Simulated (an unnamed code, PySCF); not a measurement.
Gas-phase reaction (SMILES): C[SiH2]CC(C)=O + 3 C (CH4) + [SiH4] (SiH4) -> C=O (CH2O) [formaldehyde] + 2 CC (C2H6) [ethane] + 2 C[SiH3] [methylsilane]; bond separation energy.

Geometries: B3LYP-D3(BJ)/def2-TZVP minima from the unnamed code, one conformer each, not searched for the lowest. Valence correlation only, unless marked. No spin-orbit coupling. No relativistic terms. CBS marks a two-point X^-3 extrapolation of the correlation energy; Hartree-Fock from the larger set. The bracket is a focal-point correction in the basis named. Thermal terms are rigid-rotor harmonic-oscillator values from B3LYP-D3(BJ) frequencies (PySCF) at 298.15 K and 1 atm. 1 Eh = 627.5095 kcal/mol.

```json
[
 {"species": "C[SiH2]CC(C)=O", "E, RI-MP2/CBS(cc-pV(T+d)Z,cc-pV(Q+d)Z)+[CCSD(T)-MP2]/cc-pV(T+d)Z (unnamed code) (Eh)": "-522.49266", "E, wB97M-V/def2-TZVPD (unnamed code) (Eh)": "-523.14218", "H - E (Eh)": "0.13800", "G - E (Eh)": "0.09419"},
 {"species": "C (CH4)", "E, RI-MP2/CBS(cc-pV(T+d)Z,cc-pV(Q+d)Z)+[CCSD(T)-MP2]/cc-pV(T+d)Z (unnamed code) (Eh)": "-40.46125", "E, wB97M-V/def2-TZVPD (unnamed code) (Eh)": "-40.49098", "H - E (Eh)": "0.04840", "G - E (Eh)": "0.02728"},
 {"species": "C=O (CH2O)", "E, RI-MP2/CBS(cc-pV(T+d)Z,cc-pV(Q+d)Z)+[CCSD(T)-MP2]/cc-pV(T+d)Z (unnamed code) (Eh)": "-114.39194", "E, wB97M-V/def2-TZVPD (unnamed code) (Eh)": "-114.50869", "H - E (Eh)": "0.03033", "G - E (Eh)": "0.00552"},
 {"species": "CC (C2H6)", "E, RI-MP2/CBS(cc-pV(T+d)Z,cc-pV(Q+d)Z)+[CCSD(T)-MP2]/cc-pV(T+d)Z (unnamed code) (Eh)": "-79.71807", "E, wB97M-V/def2-TZVPD (unnamed code) (Eh)": "-79.79204", "H - E (Eh)": "0.07887", "G - E (Eh)": "0.05302"},
 {"species": "C[SiH3]", "E, RI-MP2/CBS(cc-pV(T+d)Z,cc-pV(Q+d)Z)+[CCSD(T)-MP2]/cc-pV(T+d)Z (unnamed code) (Eh)": "-330.73641", "E, wB97M-V/def2-TZVPD (unnamed code) (Eh)": "-331.16515", "H - E (Eh)": "0.06602", "G - E (Eh)": "0.03705"},
 {"species": "[SiH4] (SiH4)", "E, RI-MP2/CBS(cc-pV(T+d)Z,cc-pV(Q+d)Z)+[CCSD(T)-MP2]/cc-pV(T+d)Z (unnamed code) (Eh)": "-291.46100", "E, wB97M-V/def2-TZVPD (unnamed code) (Eh)": "-291.84546", "H - E (Eh)": "0.03520", "G - E (Eh)": "0.01198"}
]
```

### Question
Work out ΔE and ΔH, ΔG, ΔS and the equilibrium constant at 298.15 K at the first level, then ΔH at the second.

### Answer

1. ΔE = [(-114.39194) + 2×(-79.71807) + 2×(-330.73641)] - [(-522.49266) + 3×(-40.46125) + (-291.46100)] = 0.03651 Eh = 22.9 kcal/mol at RI-MP2/CBS(cc-pV(T+d)Z,cc-pV(Q+d)Z)+[CCSD(T)-MP2]/cc-pV(T+d)Z.
2. The terms H - E add up to 0.00171 Eh, so ΔH = (0.03651 + (0.00171))×627.5095 = 24.0 kcal/mol.
3. The terms G - E add up to -0.00235 Eh, so ΔG = 21.4 kcal/mol, and ΔS = (0.00171 - (-0.00235))×627509.5/298.15 = 8.5 cal/(mol K).
4. log10 K = -ΔG/(RT ln 10) = -15.7, with RT ln 10 = 1.3642 kcal/mol.
5. At wB97M-V/def2-TZVPD the same steps give ΔE = 23.5 and ΔH = 24.6 kcal/mol, a shift of +0.6 from the first level.
6. These values are not checked against measurement here, since the tables used lack a sound gas-phase enthalpy of formation for at least one species.
